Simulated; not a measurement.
## Habitual settings against a tight run: In2Ag (P1, 6 atoms in the cell)

Self-consistent single point.

```
In2Ag
1.0
   -3.47150     3.47150     2.78740
    3.47150    -3.47150     2.78740
    3.47150     3.47150    -2.78740
In Ag
4 2
Cartesian
  1.07925   2.37159  -0.02136
  2.37905   1.05856   2.76858
  4.51348   1.05620   0.01628
 -1.07277   2.42907   2.75667
  0.02390   0.00314   4.19088
  0.02010   0.02444   1.43854
```

Method of the run: r2SCAN, PAW files made with PBE (plane waves).

Base settings: basis.ecutwfc = 500 eV; kpoints.mp_grid.grid = 4 4 3; hamiltonian.xc = r2scan; hamiltonian.pseudopotentials = {kind: paw} (the program's default PAW files); scf.occupations.method = fermi_dirac; scf.occupations.width = 0.136 eV.

Tight run (finer mesh or higher cutoff; not a proven limit): basis.ecutwfc: 500 eV → 700 eV; kpoints.mp_grid.grid: 4 4 3 → 6 6 5; scf.convergence.dr2_threshold: default (1e-07 eV) → 1e-09 eV. It gave Fermi level (on the code's own zero) 12.53 eV; pressure 0.21 GPa; largest force (vector length) 0.314 eV/Å.

Quick runs, as changes from the base:
- A: the base itself
- B: basis.ecutwfc: 500 eV → 210 eV; kpoints.mp_grid.grid: 4 4 3 → 4 4 4; hamiltonian.xc: r2scan → lda; kpoints.mp_grid.shift: default → 0.5 0.5 0.5 [LDA (PW92)]
- C: basis.ecutwfc: 500 eV → 300 eV; kpoints.mp_grid.grid: 4 4 3 → 1 1 1
- D: basis.ecutwfc: 500 eV → 300 eV; kpoints.mp_grid.grid: 4 4 3 → 3 3 3; scf.convergence.dr2_threshold: default (1e-07 eV) → 0.001 eV

Energies are extrapolated to zero smearing width, which holds to low order in the width alone.

Dashes: energy of B, another energy zero; count of B, another kind of functional, whose work the count does not hold.

† marks runs with another functional, U, potentials or spin treatment: their distance from the tight run is not a convergence error alone.

The count of work is k-points × plane waves × bands × iterations; it is no time. 

Pressures in the table are the program's without its Pulay estimate, at a fixed set of plane waves; the tight run's value above holds the estimate.

The starting cell comes from a database of computed structures (which also holds hypothetical and non-ambient phases and stackings), without a prior relaxation at this level. Its atoms were displaced at random from the sites of space group no. 140. Without a gap this mesh is coarse (it stands for a supercell whose shortest vector is 17 Å).

```
run  energy less tight (meV/atom)  pressure less tight (GPa)  largest miss in a force vector (eV/Å)  count of work / tight
---  ----------------------------  -------------------------  -------------------------------------  ---------------------
A                            35.4                       0.19                                  0.139                   0.14
B†                              –                    -169.23                                  0.343                      –
C                          2087.8                       6.03                                  0.837                 0.0028
D                            87.4                      -4.65                                  0.302                  0.021
```

Among the runs at the tight run's level, the energy misses run from 35.4 to 2087.8 meV/atom.

Left out of this page: 2 runs of the series outside the window shown, repeating another row's setting, or not comparable.

Keys are those of the program.
